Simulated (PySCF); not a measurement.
Gas-phase reaction: S2 + 3 F2 = 2 SF3

Method: PySCF energies plus ideal-gas RRHO corrections (1 bar). Table values come from the NASA 1993 polynomials. After a fit of one offset per element over all species, the range-separated, M06-2X, PBE0/def2-QZVP and CCSD(T)/def2-TZVPP enthalpies, where run, lie to one side of the table for SF3 (+47 kJ/mol): a fault of the table's entry, another state or a shared error of the levels is possible; this was not checked at source. S°(298 K) at PBE0/def2-TZVP differs from the NASA 1993 table for SF3 (+10 J/mol/K); whether the harmonic model or the table's entry is off was not settled. † marks an energy on the PBE0/def2-TZVP geometry and frequencies; other levels use their own. MP2 and CCSD(T) freeze the core. 6-31G* has spherical d functions here. Open shells (unrestricted): S2 (multiplicity 3), SF3 (multiplicity 2); the rest are closed-shell singlets. B3LYP is the form with VWN-RPA correlation. For this reaction the table lies outside the span of B3LYP, CCSD(T), M06-2X, MP2, PBE0, r2SCAN, ωB97M-V, ωB97X-V in their largest bases here; which side is off was not settled. MP2 isn't extrapolated to the basis-set limit; its ΔH°(298 K) is -863.0 kJ in def2-SVP and -1053.9 kJ in def2-TZVPP. CCSD(T) isn't extrapolated to the basis-set limit; its ΔH°(298 K) is -790.1 kJ in def2-SVP and -972.5 kJ in def2-TZVPP. The harmonic model lacks anharmonicity and excited electronic states, which grow with temperature; levels with a mode under 35 cm⁻¹ are left out. The table's entry may be an old estimate for S2, SF3 (not checked at source).

```json
[
 {"level": "table", "ΔH°(298 K), kJ": "-1134.5", "minus table": "-", "ΔG°(1800 K), kJ": "-674.3"},
 {"level": "B3LYP/6-31G*", "ΔH°(298 K), kJ": "-915.1", "minus table": "219.4", "ΔG°(1800 K), kJ": "-502.5"},
 {"level": "BLYP/def2-TZVP†", "ΔH°(298 K), kJ": "-1013.6", "minus table": "120.9", "ΔG°(1800 K), kJ": "-603.7"},
 {"level": "CCSD(T)/def2-TZVPP†", "ΔH°(298 K), kJ": "-972.5", "minus table": "162.0", "ΔG°(1800 K), kJ": "-562.6"},
 {"level": "HF/6-31G*", "ΔH°(298 K), kJ": "-903.0", "minus table": "231.5", "ΔG°(1800 K), kJ": "-472.4"},
 {"level": "MP2/def2-SVP†", "ΔH°(298 K), kJ": "-863.0", "minus table": "271.5", "ΔG°(1800 K), kJ": "-453.1"},
 {"level": "PBE/def2-TZVP†", "ΔH°(298 K), kJ": "-1054.0", "minus table": "80.5", "ΔG°(1800 K), kJ": "-644.0"},
 {"level": "PBE0/def2-QZVP†", "ΔH°(298 K), kJ": "-1079.4", "minus table": "55.1", "ΔG°(1800 K), kJ": "-669.5"},
 {"level": "PBE0/def2-TZVP", "ΔH°(298 K), kJ": "-1058.4", "minus table": "76.1", "ΔG°(1800 K), kJ": "-648.5"}
]
```
